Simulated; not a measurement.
## Habitual settings against a tight run: ScSi2 (P1, 3 atoms in the cell)

Self-consistent single point.

```xyz
3
Lattice="4.0387 0.0000 0.0000 -2.0194 3.4977 0.0000 0.0000 0.0000 3.5961" Properties=species:S:1:pos:R:3 pbc="T T T"
Sc     0.0019     0.0130     0.0021
Si    -0.0080     2.3342     1.7963
Si     2.0254     1.1504     1.7977
```

Computed with LDA (PW92), PAW files made with PBE (plane waves).

Base settings: basis.ecutwfc = 30.9 Ry; kpoints.mp_grid.grid = 9 9 9; hamiltonian.xc = lda; hamiltonian.pseudopotentials = {kind: paw} (the program's default PAW files); scf.occupations.method = gaussian; scf.occupations.width = 0.0073 Ry.

Tight run (finer mesh or higher cutoff; not a proven limit): basis.ecutwfc: 30.9 Ry → 43.4 Ry; kpoints.mp_grid.grid: 9 9 9 → 13 13 13; scf.convergence.dr2_threshold: default (1e-07 eV) → 1e-09 eV. It gave Fermi level (on the code's own zero) 10.58 eV; pressure -5.42 GPa; largest force (vector length) 0.232 eV/Å.

Quick runs, as changes from the base:
- A: the base itself
- B: basis.ecutwfc: 30.9 Ry → 24.6 Ry; kpoints.mp_grid.grid: 9 9 9 → 6 6 6; scf.occupations.width: 0.0073 Ry → 0.0367 Ry; scf.convergence.dr2_threshold: default (1e-07 eV) → 0.0001 eV
- C: basis.ecutwfc: 30.9 Ry → 21.7 Ry; kpoints.mp_grid.grid: 9 9 9 → 4 4 4
- D: basis.ecutwfc: 30.9 Ry → 15.4 Ry; kpoints.mp_grid.grid: 9 9 9 → 2 2 2; scf.occupations.method: gaussian → cold; scf.occupations.width: 0.0073 Ry → 0.02 Ry
- E: basis.ecutwfc: 30.9 Ry → 18.4 Ry; kpoints.mp_grid.grid: 9 9 9 → 6 6 6; scf.occupations.width: 0.0073 Ry → 0.02 Ry
- F: basis.ecutwfc: 30.9 Ry → 15.4 Ry; kpoints.mp_grid.grid: 9 9 9 → 4 4 4; scf.occupations.method: gaussian → methfessel_paxton; scf.occupations.width: 0.0073 Ry → 0.02 Ry

Energies are extrapolated to zero smearing width, which holds to low order in the width alone.

The count of work is k-points × plane waves × bands × iterations; it is no time. 

Pressures in the table are the program's without its Pulay estimate, at a fixed set of plane waves; the tight run's value above holds the estimate.

The starting cell comes from a database of computed structures (which also holds hypothetical and non-ambient phases and stackings), without a prior relaxation at this level. Its atoms were displaced at random from the sites of space group no. 191. In the base run, with a pressure of about -5 GPa the cell is away from its equilibrium volume at this level.

```csv
run,energy less tight (meV/atom),pressure less tight (GPa),largest miss in a force vector (eV/Å),count of work / tight
A,4.1,0.38,0.020,0.15
B,6.4,-0.30,0.010,0.034
C,-1.1,-0.78,0.021,0.0085
D,359.0,-14.81,0.025,0.0018
E,100.1,-5.35,0.008,0.021
F,401.9,-16.99,0.020,0.0064
```

Among the runs at the tight run's level, the energy misses run from 1.1 to 401.9 meV/atom.

Keys are those of the program.
